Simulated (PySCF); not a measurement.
Level of theory: PySCF 2.14.0 with PBE0-D3(BJ)/def2-TZVPD. Gas-phase values, no solvent. One relaxed conformer stands for a flexible species; it need not be the lowest. 

Reference species (SMILES): `[F][Al-][Cl]` (lower singlet) (charge -1, multiplicity 1).

```yaml
HOMO: -0.67 eV
```

Changed species: `[OH][Al-][F]` (lower singlet; H–O–Al–F torsion 0°) (X = hydroxy, multiplicity 1; the reference has X = chloro, multiplicity 1).

Task: Give the shifts of the HOMO.

Result: the HOMO goes up by 0.56 eV, to -0.11 eV.
